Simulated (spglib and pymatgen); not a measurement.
Simulated powder pattern, Cu Kα, λ = 1.54184 Å (kinematic, ideal powder, no thermal factors, no anomalous dispersion; the 14 strongest lines at most, above 1 %, up to 2θ = 90°):

| 2θ (°) | I/Imax (%) |
|---|---|
| 11.08 | 5.5 |
| 12.66 | 5.3 |
| 25.14 | 24 |
| 25.47 | 17 |
| 28.46 | 100 |
| 36.09 | 21 |
| 44.89 | 22 |
| 46.40 | 19 |
| 52.14 | 18 |
| 54.02 | 15 |
| 66.54 | 6.1 |
| 70.76 | 6.4 |
| 72.78 | 12 |
| 83.89 | 6.3 |

### Question
Pick the candidate that matches the pattern.
(A) CsSnI3, Pnma (No. 62), a = 10.5977 Å, b = 4.7828 Å, c = 17.9646 Å, α = β = γ = 90.00°
(B) Cs3LaI6, P4₂/m (No. 84), a = b = 10.7261 Å, c = 8.8466 Å, α = β = γ = 90.00°
(C) Cs3Cr2I9, R-3c, hexagonal axes (No. 167), a = b = 13.9886 Å, c = 21.2529 Å, α = β = 90.00°, γ = 120.00°
(D) CsCrI3, Pbcn (No. 60), a = 8.2880 Å, b = 14.1125 Å, c = 7.0446 Å, α = β = γ = 90.00°

### Answer
C, Cs3Cr2I9, R-3c, hexagonal axes (No. 167), a = b = 13.9886 Å, c = 21.2529 Å, α = β = 90.00°, γ = 120.00°

Other candidates: CsCrI3, DFT-relaxed, Materials Project mp-580597; CsSnI3, DFT-relaxed, Materials Project mp-27381; Cs3LaI6, DFT-relaxed, Materials Project mp-1188821.

Coordinates from mp-541738 of the Materials Project (computed, not measured). By spglib and pymatgen, symprec 0.01 Å.
